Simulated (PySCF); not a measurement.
Gas-phase reaction: 3 GaH(CH3)2 → 3 GaH3 + 2 C2H2 (acetylene) + 2 CH4

Energies from PySCF, thermal terms from the rigid-rotor harmonic-oscillator model, ideal gas at 1 bar. † marks an energy on the PBE0/def2-TZVP geometry and frequencies; other levels use their own. MP2 and CCSD(T) freeze the core. 6-31G* has spherical d functions here. All species are closed-shell singlets. B3LYP is the form with VWN-RPA correlation. Ga: all electrons, no relativistic terms. Methyl groups turn as free rotors in GaH(CH3)2. GaH(CH3)2, GaH3: computed as isolated molecules; such fragments, hydroxides, amides, oligomers or adducts are transient or little studied in the gas. MP2 isn't extrapolated to the basis-set limit; its ΔH°(298 K) is 623.7 kJ in def2-SVP and 664.5 kJ in def2-TZVPP. CCSD(T) isn't extrapolated to the basis-set limit; its ΔH°(298 K) is 591.8 kJ in def2-SVP and 634.9 kJ in def2-TZVPP. The harmonic model lacks anharmonicity and excited electronic states, which grow with temperature; levels with a mode under 35 cm⁻¹ are left out.

| level | ΔE electronic, kJ | ΔH°(298 K), kJ | ΔS°(298 K), J/K | ΔG°(1000 K), kJ |
|---|---|---|---|---|
| B3LYP/def2-TZVP† | 644 | 578 | 469 | 105 |
| CCSD(T)/def2-TZVPP† | 701 | 635 | 469 | 162 |
| HF/6-31G* | 618 | 546 | 471 | 70 |
| M06-2X/def2-TZVP† | 734 | 668 | 469 | 195 |
| MP2/def2-TZVPP† | 730 | 664 | 469 | 191 |
| PBE/def2-SVP | 737 | 675 | 467 | 205 |
| PBE0/def2-QZVP† | 750 | 684 | 469 | 211 |
| PBE0/def2-TZVP | 752 | 686 | 469 | 213 |
| r2SCAN/def2-TZVP† | 736 | 671 | 469 | 197 |
| LDA/def2-TZVP† | 856 | 791 | 469 | 318 |
ΔH° is lowest at HF/6-31G* and highest at LDA/def2-TZVP†. No reference value is set beside these.
